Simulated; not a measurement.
An input for the program (AlAs (F-43m)):

```yaml
crystal:
  lattice:
    - [0.0, 2.8304, 2.8304]
    - [2.8304, 0.0, 2.8304]
    - [2.8304, 2.8304, 0.0]
  atoms:
    - { symbol: Al, position: [0.0, 0.0, 0.0] }
    - { symbol: As, position: [0.25, 0.25, 0.25] }
kpoints:
  mp_grid: { grid: [6, 6, 6] }
hamiltonian:
  xc: pbe
  pseudopotentials: { kind: nc }
scf:
  occupations: { method: fixed }
gw:
  n_empty_bands: 102
  ecut_chi: 100
  qp_bands: [v2, c2]
  qp_kpoints: band_edges
  screening: { model: contour_deformation }
```

```sh
dft run input.yaml --threads 3 --pin off --max-ram 92160MiB --backend cuda --events-out ev --progress --plain --runs-dir out --devices 1 --max-vram 13GiB
```

Question: Estimate wall time and host memory on 1 × NVIDIA H100 80GB HBM3 (shared by 6 runs) with 3 threads of AMD EPYC 7R13 (Zen 3), shared host.

It took 18 s; on shared hardware allow 8.9 s to 36 s. Peak host memory was 1.2 GiB. The sizes that set the cost: 3943 plane waves a state, 16 irreducible k points, 111 bands summed, 113 plane waves in the screening and 6 SCF cycles.

The screening grows as filled bands × empty bands × pairs of k points, times the square of the screening basis for the matrix.

[Paths, hosts, dates, memory and timing lines, banners, echoed tables and standing remarks are left out of the program output.]

[Logs are printed without paths, hosts, clocks, repeated set-up lines and the standing remarks that a program may print on its own settings, such as how far it seeks lower states.]

[Runs of the session that timed out or met a known fault of the program may be left out.]

[Cells called generated may have been cut or substituted from an entry of the Crystallography Open Database or the Materials Project.]

[Hosts, paths, dates, database ids (printed as entryN), source tags and the programs' standing remarks are cut or masked in the printed files.]
